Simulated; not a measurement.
Breaking a bond: SMILES CCl, singlet. The C1–Cl5 bond (C1 also carries H, H, H; Cl5 carries nothing else) is pulled apart rigidly from the PBE0/def2-TZVP optimised geometry.

Method: FIC MRCISD+Q on CASSCF(2,2)/cc-pVTZ, frozen core.

**Question.** Relative to R = 1.77 Å, what are the energies at R = 1.71, 2.03, 2.43, 3.54 Å?

**Answer.** 1.7 kcal/mol at 1.71 Å, 10.0 kcal/mol at 2.03 Å, 41.3 kcal/mol at 2.43 Å, 84.6 kcal/mol at 3.54 Å.
